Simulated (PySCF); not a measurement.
Gas-phase reaction: 2 CH3OH = C2H4 + 2 O + 2 H2

Energies from PySCF, thermal terms from the rigid-rotor harmonic-oscillator model, ideal gas at 1 bar. Table values come from the NASA 1993 polynomials. † marks an energy on the PBE0/def2-TZVP geometry and frequencies. Open shells (unrestricted): O (multiplicity 3); the rest are closed-shell singlets. Spin-orbit splitting is ignored; it lowers the true energy and changes the entropy of O.

PBE0/def2-SVP† gives ΔH°(298 K) = 970.3 kJ.

Problem. What does ωB97M-V/def2-TZVP† give, and where does the table lie?

Solution. ωB97M-V/def2-TZVP†: 950.5 kJ. Table: 952.7 kJ.
